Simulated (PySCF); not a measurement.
Gas-phase reaction: 2 GeHCl₃ + 5 Ge₂H₆ ⇌ 4 Ge₃H₈ + 3 Cl₂

Method: PySCF energies plus ideal-gas RRHO corrections (1 bar). † marks an energy on the PBE0/def2-TZVP geometry and frequencies; other levels use their own. 6-31G* has spherical d functions here. All species are closed-shell singlets. B3LYP is the form with VWN-RPA correlation. Ge: all electrons, no relativistic terms.

B3LYP/def2-TZVP† gives ΔH°(298 K) = 809 kJ.

What do ωB97X-V/def2-TZVP†, PBE0/def2-SVP†, B3LYP/6-31G* give?

ωB97X-V/def2-TZVP†: 843 kJ; PBE0/def2-SVP†: 873 kJ; B3LYP/6-31G*: 835 kJ. For scale, ΔH°(298 K) is 809 kJ at this level, 833 kJ at ωB97M-V/def2-TZVP†, and runs from 770 to 939 kJ over the 18 levels computed.
